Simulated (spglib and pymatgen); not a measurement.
Lu3Ga8Ir3 in Immm

Space group Immm (No. 71); a = 4.125 Å, b = 9.696 Å, c = 12.206 Å, α = β = γ = 90.00°

```json
[
 {"atom": "Lu", "site": "2c", "symmetry": "mmm", "x": "0.0000", "y": "0.0000", "z": "0.5000"},
 {"atom": "Lu", "site": "4i", "symmetry": "mm2", "x": "0.0000", "y": "0.0000", "z": "0.1654"},
 {"atom": "Ga", "site": "8l", "symmetry": "m..", "x": "0.0000", "y": "0.2846", "z": "0.3759"},
 {"atom": "Ga", "site": "8l", "symmetry": "m..", "x": "0.0000", "y": "0.3718", "z": "0.1713"},
 {"atom": "Ir", "site": "2b", "symmetry": "mmm", "x": "0.5000", "y": "0.0000", "z": "0.0000"},
 {"atom": "Ir", "site": "4g", "symmetry": "m2m", "x": "0.0000", "y": "0.2235", "z": "0.0000"}
]
```

The cell is strained by +3 % along [111]; perpendicular directions and fractional coordinates are kept.

**Question.** What space group results, and how do the sites split?

**Answer.** Triclinic, point group -1 (order 2, from 8), Pearson symbol aP14. Sites in one of the equivalent settings:

Space group P-1 (No. 2); a = 4.1330 Å, b = 8.0676 Å, c = 8.2457 Å, α = 73.85°, β = 76.33°, γ = 75.35°

```csv
atom,site,symmetry,x,y,z
Lu,1h,-1,0.5000,0.5000,0.5000
Lu,2i,1,0.8346,0.1654,0.1654
Ga,2i,1,0.6241,0.0912,0.6605
Ga,2i,1,0.6241,0.6605,0.0912
Ga,2i,1,0.1713,0.2005,0.4568
Ga,2i,1,0.1713,0.4568,0.2005
Ir,1d,-1,0.5000,0.0000,0.0000
Ir,2i,1,0.0000,0.2235,0.7765
```

Structure: Materials Project mp-1104032, relaxed with DFT. By spglib and pymatgen, symprec 0.01 Å.
